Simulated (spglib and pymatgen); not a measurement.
Space group Pbcm (No. 57); a = 3.070 Å, b = 9.953 Å, c = 9.725 Å, α = 90.00°, β = 90.00°, γ = 90.00°

```
atom  site  symmetry       x       y       z
----  ----  --------  ------  ------  ------
Mn      4d       ..m  0.7046  0.1433  0.2500
Mn      8e         1  0.2151  0.3858  0.0700
O       4c       2..  0.6347  0.2500  0.0000
O       4d       ..m  0.2049  0.2986  0.2500
O       8e         1  0.2073  0.0292  0.1118
```

**Question.** List all atoms of the conventional cell.

**Answer.** 28 atoms, in fractional coordinates:

```json
[
 {"atom": "Mn", "x": "0.2954", "y": "0.6433", "z": "0.2500"},
 {"atom": "Mn", "x": "0.2954", "y": "0.8567", "z": "0.7500"},
 {"atom": "Mn", "x": "0.7046", "y": "0.1433", "z": "0.2500"},
 {"atom": "Mn", "x": "0.7046", "y": "0.3567", "z": "0.7500"},
 {"atom": "Mn", "x": "0.2151", "y": "0.1142", "z": "0.5700"},
 {"atom": "Mn", "x": "0.2151", "y": "0.1142", "z": "0.9300"},
 {"atom": "Mn", "x": "0.2151", "y": "0.3858", "z": "0.0700"},
 {"atom": "Mn", "x": "0.2151", "y": "0.3858", "z": "0.4300"},
 {"atom": "Mn", "x": "0.7849", "y": "0.6142", "z": "0.5700"},
 {"atom": "Mn", "x": "0.7849", "y": "0.6142", "z": "0.9300"},
 {"atom": "Mn", "x": "0.7849", "y": "0.8858", "z": "0.0700"},
 {"atom": "Mn", "x": "0.7849", "y": "0.8858", "z": "0.4300"},
 {"atom": "O", "x": "0.3653", "y": "0.7500", "z": "0.0000"},
 {"atom": "O", "x": "0.3653", "y": "0.7500", "z": "0.5000"},
 {"atom": "O", "x": "0.6347", "y": "0.2500", "z": "0.0000"},
 {"atom": "O", "x": "0.6347", "y": "0.2500", "z": "0.5000"},
 {"atom": "O", "x": "0.2049", "y": "0.2014", "z": "0.7500"},
 {"atom": "O", "x": "0.2049", "y": "0.2986", "z": "0.2500"},
 {"atom": "O", "x": "0.7951", "y": "0.7014", "z": "0.7500"},
 {"atom": "O", "x": "0.7951", "y": "0.7986", "z": "0.2500"},
 {"atom": "O", "x": "0.2073", "y": "0.0292", "z": "0.1118"},
 {"atom": "O", "x": "0.2073", "y": "0.0292", "z": "0.3882"},
 {"atom": "O", "x": "0.2073", "y": "0.4708", "z": "0.6118"},
 {"atom": "O", "x": "0.2073", "y": "0.4708", "z": "0.8882"},
 {"atom": "O", "x": "0.7927", "y": "0.5292", "z": "0.1118"},
 {"atom": "O", "x": "0.7927", "y": "0.5292", "z": "0.3882"},
 {"atom": "O", "x": "0.7927", "y": "0.9708", "z": "0.6118"},
 {"atom": "O", "x": "0.7927", "y": "0.9708", "z": "0.8882"}
]
```

The structure is the DFT-relaxed one (GGA, GGA+U or r2SCAN) of Materials Project entry mp-20141. By spglib and pymatgen, symprec 0.01 Å.
